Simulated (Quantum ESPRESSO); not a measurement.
```xyz
10
Lattice="0.0000 5.7554 5.5845 5.7554 0.0000 5.5845 5.7554 5.7554 0.0000" Properties=species:S:1:pos:R:3 pbc="T T T"
K      8.6331     8.6331     8.3767
K      2.8777     2.8777     2.7922
K      5.7554     5.7554     5.5845
Sc     0.0000     0.0000     0.0000
Br     2.6540     5.7554     5.5845
Br     8.8569     5.7554     5.5845
Br     5.7554     2.6540     5.5845
Br     5.7554     8.8569     5.5845
Br     5.7554     5.7554     2.6002
Br     5.7554     5.7554     8.5687
```
The cell was made here from a computed Materials Project entry: strained by -2 % along the cube axis and by +1 % across it, atoms relaxed (PBE without dispersion, pw.x of a modified build of Quantum ESPRESSO, symmetry kept). The parent is K3ScBr6 in Fm-3m; whether this form has been observed was not checked. Stability against distortions was not tested. The run has no spin polarisation.

A lattice sum over point charges, one formal value an element (K +1, Sc +3, Br -1), with no Sternheimer factor, costs far less than a self-consistent run. Taken along the main axis of each site's self-consistent tensor, it gives:

```
site                    V along that axis, point charges (a.u.)
----------------------  ---------------------------------------
K2 (atom 3)                                              -0.002
Sc (atom 4)                                              -0.002
Br1 (atoms 5, 6, 7, 8)                                    0.040
Br2 (atoms 9, 10)                                         0.045
```

Question: How do the values of a PBE PAW density (pw.x of Quantum ESPRESSO, JTH datasets) with the all-electron reconstruction of Petrilli and co-workers compare?

Answer: 
```csv
site,"Vzz, PAW (a.u.)",PAW over point charges
K2,-0.076,–
Sc,-0.112,–
Br1,1.069,27
Br2,0.939,21
```
  Cores are frozen. Against all-electron runs on small test molecules, this scheme's |Vzz| missed by +10 % on K, −11 % on Sc, −5 % on Br.
